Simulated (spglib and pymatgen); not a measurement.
# ScAu₄ in I4/m

Space group I4/m (No. 87); a = b = 6.6095 Å, c = 4.0660 Å, α = β = γ = 90.00°

```
atom  site  symmetry       x       y       z
----  ----  --------  ------  ------  ------
Sc      2a     4/m..  0.0000  0.0000  0.0000
Au      8h       m..  0.3977  0.2028  0.0000
```

All Sc atoms are moved by 0.15 Å along [111], the rest is kept.

Q: Give the symmetry of the changed crystal and its independent sites.

A: Triclinic, point group 1 (order 1, from 8), Pearson symbol aP5. Geometry alone; nothing is said of energy. Sites in one of the equivalent settings:

Space group P1 (No. 1); a = 4.0660 Å, b = c = 5.0966 Å, α = 80.84°, β = γ = 66.49°

```
atom  site  symmetry       x       y       z
----  ----  --------  ------  ------  ------
Sc      1a         1  0.0000  0.0294  0.0000
Au      1a         1  0.2028  0.3995  0.1948
Au      1a         1  0.7972  0.6005  0.8052
Au      1a         1  0.3977  0.8052  0.3995
Au      1a         1  0.6023  0.1948  0.6005
```

The structure is the DFT-relaxed one (GGA, GGA+U or r2SCAN) of Materials Project entry mp-1068446. Worked out with spglib and pymatgen to 0.01 Å.
